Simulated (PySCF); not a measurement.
Bonds broken one at a time in the series Si Br-H. All species are isolated molecules in the gas phase. Strings in code marks are SMILES.

Method: B3LYP-D3(BJ)/def2-TZVP (PySCF). B3LYP has the VWN-RPA correlation part, as in Gaussian. 

```json
[
 {"species": "whole molecule (`Br[Si](Br)(Br)Br`)", "dipole moment (D)": "0.00"},
 {"species": "radical fragment (`[Si](Br)(Br)Br`)", "dipole moment (D)": "0.50"},
 {"species": "radical fragment (`[Br]`)", "dipole moment (D)": "0.00"},
 {"species": "whole molecule (`[SiH](Br)(Br)Br`)", "dipole moment (D)": "(withheld)"}
]
```

Q: Complete the blanks.

A: 
- whole molecule (`[SiH](Br)(Br)Br`), dipole moment (D): 0.69
